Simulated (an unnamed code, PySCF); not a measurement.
HCl5Si2, charge -1, doublet, at a GFN2-xTB geometry (a state made from the parent by changing its charge; the spin is typed, not shown lowest). Base run: CCSD(T)/STO-3G (PySCF).

Here is a job for PySCF.
```python
from pyscf import gto, scf, cc

mol = gto.M(
    atom='''
Cl    2.00365584   -1.98281306    0.40230230
Si    1.45854084   -0.23801100   -0.60294710
Cl    2.52260769    1.26642495    0.37503303
Si   -0.71568599    0.11546027    0.13756607
Cl   -2.36389574    0.39125038    1.63251723
Cl   -1.19921545    1.84676926   -0.97595558
Cl   -1.71731132   -1.39710933   -0.94873129
H     2.42073467   -0.40116737   -1.73248226
''',
    basis='sto-3g',
    charge=-1,
    spin=1,
    verbose=4,
)

mf = scf.UHF(mol)
mf.kernel()

mycc = cc.CCSD(mf)
mycc.kernel()
et = mycc.ccsd_t()
print('E(CCSD(T)) = %.10f' % (mycc.e_tot + et))
```

The same geometry, method and basis name were run in the unnamed code and PySCF, at each program's defaults and at the settings that a row names. The base is PySCF at its defaults. Differences at the defaults can come from grids, fitting, cores and function types together.

```
code and settings                                                                 ΔE vs base (mEh)  basis functions       E (Eh)  SCF cycles
--------------------------------------------------------------------------------  ----------------  ---------------  -----------  ----------
PySCF, defaults (exact integrals, spherical functions, all electrons correlated)             0.000               64  -2845.00871          11
unnamed code, defaults (factorised integrals, spherical functions, frozen core)                    7.064               64  -2845.00165           -
PySCF, frozen core                                                                           7.048               64  -2845.00166          11
unnamed code, high accuracy, frozen core                                                           7.048               64  -2845.00166           -
```

Open shells are given as the SCF converged; they aren't shown to be the lowest states, and a large step between rows can be another state.
